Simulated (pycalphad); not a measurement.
All values are pycalphad results on the COST 507 light-alloy database (1999) (1 atm), not direct measurements. The data set is of 1999 and partly superseded. Phase fractions are per mole of atoms.

Q: Give the equilibrium state of Al-10.03Mg (at.%) at 267 °C.

A: fcc, fraction 0.882, with 6.2 Mg at.%; ALMG_BETA, fraction 0.118, with 38.9 Mg at.%.

Q: Give the equilibrium state of Al-10.03Mg (at.%) at 547 °C.

A: fcc, fraction 0.851, with 7.9 Mg at.%; liquid, fraction 0.149, with 22.2 Mg at.%.

Database names, with the compositions (at.%) that they take in these runs: ALMG_BETA: Al 61 Mg 39.
